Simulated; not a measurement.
Breaking the Mg1–I3 bond in FIMg (SMILES [F][Mg][I]) (multiplicity 1 held, fragments rigid). Energies count from the point at 2.532 Å.
Geometry at that point (charge 0, multiplicity 1):
```xyz
3

Mg     0.000     0.000    -1.601
F      0.000     0.000    -3.351
I      0.000     0.000     0.932
```

Restricted levels (R-, RO-) in cc, def2 and unpolarised 6-31G sets keep to the state of the molecule at rest. U- levels take the lowest unrestricted solution at each point, which mixes spins at long bonds. Levels need not reach the same state.

The values were computed with an electronic-structure code (Gaussian basis) for Hartree–Fock, density functionals and correlated methods.  In def2 rows elements past Kr take small-core potentials, without spin–orbit coupling.

Task: One of these levels gives 5.571 eV for the energy at R = 8.103 Å. Which?
(A) R-wB97X-V/def2-TZVPPD
(B) U-B3LYP/def2-TZVPPD
(C) U-HF/def2-TZVPPD
(D) R-B3LYP/def2-TZVPPD

Result: A, R-wB97X-V/def2-TZVPPD. The others give 2.737 (U-HF/def2-TZVPPD), 4.172 (R-B3LYP/def2-TZVPPD), 3.463 (U-B3LYP/def2-TZVPPD)

Doubts at one or more of the structures used: a spin-contaminated determinant (U-HF/def2-TZVPPD, U-B3LYP/def2-TZVPPD); a restricted determinant that unrestricted orbitals would lower (R-B3LYP/def2-TZVPPD, R-wB97X-V/def2-TZVPPD).

The program is a code for electronic structure.
